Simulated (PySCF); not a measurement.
Gas-phase reaction: SnBr4 + 6 H = SnH2 + 4 HBr

Computed with PySCF and rigid-rotor harmonic-oscillator thermochemistry at 1 bar. † marks an energy on the PBE0/def2-TZVP geometry and frequencies; other levels use their own. Open shells (unrestricted): H (multiplicity 2); the rest are closed-shell singlets. Sn: scalar-relativistic def2 core potential, no spin-orbit coupling. Br: all electrons, no relativistic terms. SnH2: computed as isolated molecules; such fragments, hydroxides, amides, oligomers or adducts are transient or little studied in the gas.

BLYP/def2-TZVP† gives ΔH°(298 K) = -941 kJ.

Problem. What do ωB97X-V/def2-TZVP†, PBE0/def2-TZVP, ωB97M-V/def2-TZVP† give?

Solution. ωB97X-V/def2-TZVP†: -862 kJ; PBE0/def2-TZVP: -836 kJ; ωB97M-V/def2-TZVP†: -878 kJ. For scale, ΔH°(298 K) is -941 kJ at this level, -878 kJ at ωB97M-V/def2-TZVP†, and runs from -1211 to -599 kJ over the 17 levels computed.
